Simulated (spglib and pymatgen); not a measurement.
An unreduced description of a crystal follows.

```xyz
28
Lattice="1.9004 8.0210 -2.2452 -6.1309 6.2610 -3.6733 8.5896 11.5882 4.5033" Properties=species:S:1:pos:R:3 pbc="T T T"
Cu    -0.2323     7.0264    -1.5385
Cu     0.9971    15.9509    -1.1235
O      5.0037    16.8288     1.1572
O      1.0028    11.0733    -1.0334
O      3.4895    21.2202    -0.7164
O      7.6961    18.4904     1.2720
O      3.7465    11.0691     0.9831
O      1.4966    17.6828    -1.7344
O      4.3786    14.5719     0.4432
O     -2.8767    11.7669    -4.0611
O      2.6677    16.3116     0.7436
O      0.2036     8.8439    -1.8973
O      7.1223    14.5677     2.4597
O      3.1214     8.8121     0.2691
O      0.4976    14.2191    -0.5125
O     -0.6682     5.2088    -1.1797
O     -0.6735    15.5903    -2.9906
O     -1.4953    10.6817    -1.5306
O     -3.7187     8.5467    -2.6891
O      2.3294    15.1716    -2.0909
P     -0.1633    10.1044    -0.9985
P      8.2884    15.5365     2.4248
Pb    -1.4376    13.0464    -2.3192
Pb     2.8203    12.9758    -1.2211
Pb     7.2052    20.6862     0.4023
Pb     3.4318    18.8555     0.0723
S      4.1584     9.8530     0.1771
S      3.9667    15.7879     1.2492
```

Question: Determine the space group and list the independent atoms.

Answer: Monoclinic, point group 2/m, Pearson symbol mP28; the primitive cell holds 28 atoms. Sites, in one of the equivalent choices of origin:

Space group P2₁/m (No. 11); a = 8.3450 Å, b = 5.7770 Å, c = 8.5433 Å, α = γ = 90.00°, β = 111.54°

| atom | site | symmetry | x | y | z |
|---|---|---|---|---|---|
| Cu | 2a | -1 | 0.0000 | 0.0000 | 0.0000 |
| P | 2e | m | 0.0286 | 0.2500 | 0.3337 |
| Pb | 2e | m | 0.2875 | 0.2500 | 0.7573 |
| Pb | 2e | m | 0.2739 | 0.7500 | 0.3747 |
| S | 2e | m | 0.4532 | 0.2500 | 0.1761 |
| O | 4f | 1 | 0.9938 | 0.0237 | 0.2199 |
| O | 2e | m | 0.2215 | 0.2500 | 0.4480 |
| O | 2e | m | 0.0944 | 0.7500 | 0.5725 |
| O | 4f | 1 | 0.4961 | 0.0391 | 0.2896 |
| O | 2e | m | 0.5570 | 0.2500 | 0.0691 |
| O | 2e | m | 0.2663 | 0.2500 | 0.0698 |
| O | 2e | m | 0.1411 | 0.7500 | 0.0718 |

Coordinates from mp-728764 of the Materials Project (computed, not measured). Analysis: spglib and pymatgen, 0.01 Å.
